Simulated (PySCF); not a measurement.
Gas-phase reaction: GeH₂ + 2 HCl = GeH₂Cl₂ + 2 H

Energies from PySCF (xtb for GFN2), thermal terms from the rigid-rotor harmonic-oscillator model, ideal gas at 1 bar. † marks an energy on the PBE0/def2-TZVP geometry and frequencies; other levels use their own. MP2 and CCSD(T) freeze the core. Open shells (unrestricted): H (multiplicity 2); the rest are closed-shell singlets. GFN2 has no spin-polarisation term. Ge: all electrons, no relativistic terms. GeH₂: computed as isolated molecules; such fragments, hydroxides, amides, oligomers or adducts are transient or little studied in the gas. MP2 isn't extrapolated to the basis-set limit. CCSD(T) isn't extrapolated to the basis-set limit.

```tsv
level	ΔH°(298 K), kJ
BLYP/def2-TZVP†	185
CCSD(T)/def2-TZVPP†	147
GFN2-xTB	…
M06-2X/def2-TZVP†	…
MP2/def2-SVP†	96
PBE0/def2-QZVP†	…
PBE0/def2-SVP†	…
ωB97M-V/def2-TZVP†	146
```

Task: Some entries are withheld; supply them.

Result: 
- GFN2-xTB, ΔH°(298 K), kJ: 245
- M06-2X/def2-TZVP†, ΔH°(298 K), kJ: 119
- PBE0/def2-QZVP†, ΔH°(298 K), kJ: 132
- PBE0/def2-SVP†, ΔH°(298 K), kJ: 116
